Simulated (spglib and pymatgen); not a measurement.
# TbAlCu₄ structure problem

A powder of TbAlCu4 is hexagonal.

Simulated powder pattern, Mo Kα, λ = 0.71073 Å (kinematic, ideal powder, no thermal factors, no anomalous dispersion; the 18 strongest lines at most, above 1 %, up to 2θ = 45°):

```
2θ (°)  I/Imax (%)
------  ----------
9.08           8.1
13.60           73
15.76           26
18.22           53
18.76          100
20.29           27
20.88          7.1
25.80           13
26.27           25
27.40           32
29.35           26
31.83           20
34.64           15
34.76           10
38.05           21
41.62          7.9
42.49          7.0
43.84           13
```

Task: Assign Miller indices and find the cell.

Result: Centring P, a = 5.183 Å, b = 5.183 Å, c = 4.035 Å, α = 90.00°, β = 90.00°, γ = 120.00°. Lines: 9.08° (1 0 -1 0), 13.60° (1 0 -1 1), 15.76° (1 1 -2 0), 18.22° (2 0 -2 0), 18.76° (1 1 -2 1), 20.29° (0002), 20.88° (2 0 -2 1), 25.80° (1 1 -2 2), 26.27° (2 1 -3 1), 27.40° (2 0 -2 2), 29.35° (3 0 -3 1), 31.83° (2 2 -4 0), 34.64° (1 1 -2 3), 34.76° (3 1 -4 1), 38.05° (2 2 -4 2), 41.62° (3 0 -3 3), 42.49° (4 0 -4 2), 43.84° (4 1 -5 1). The structure behind the pattern has space group P-6m2 (No. 187); the lines alone need not fix it.

The structure is the DFT-relaxed one (GGA, GGA+U or r2SCAN) of Materials Project entry mp-1217579. (spglib and pymatgen; tolerance 0.01 Å.)
